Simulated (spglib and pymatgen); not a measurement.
Space group I-4c2 (No. 120); a = 9.0544 Å, b = 9.0544 Å, c = 8.4336 Å, α = 90.00°, β = 90.00°, γ = 90.00°

```csv
atom,site,symmetry,x,y,z
K,4d,2.22,0.0000,0.5000,0.0000
Sn,8e,..2,0.3576,0.3576,0.2500
Au,16i,1,0.1462,0.1557,0.0844
```

Question: List all atoms of the conventional cell.

Answer: 28 atoms, in fractional coordinates:

```
atom       x       y       z
----  ------  ------  ------
K     0.0000  0.5000  0.0000
K     0.0000  0.5000  0.5000
K     0.5000  0.0000  0.0000
K     0.5000  0.0000  0.5000
Sn    0.1424  0.1424  0.7500
Sn    0.1424  0.8576  0.2500
Sn    0.3576  0.3576  0.2500
Sn    0.3576  0.6424  0.7500
Sn    0.6424  0.3576  0.7500
Sn    0.6424  0.6424  0.2500
Sn    0.8576  0.1424  0.2500
Sn    0.8576  0.8576  0.7500
Au    0.1462  0.1557  0.0844
Au    0.1462  0.8443  0.5844
Au    0.1557  0.1462  0.4156
Au    0.1557  0.8538  0.9156
Au    0.3443  0.3538  0.9156
Au    0.3443  0.6462  0.4156
Au    0.3538  0.3443  0.5844
Au    0.3538  0.6557  0.0844
Au    0.6462  0.3443  0.0844
Au    0.6462  0.6557  0.5844
Au    0.6557  0.3538  0.4156
Au    0.6557  0.6462  0.9156
Au    0.8443  0.1462  0.9156
Au    0.8443  0.8538  0.4156
Au    0.8538  0.1557  0.5844
Au    0.8538  0.8443  0.0844
```

Structure: Materials Project mp-30402, relaxed with DFT. (spglib and pymatgen; tolerance 0.01 Å.)
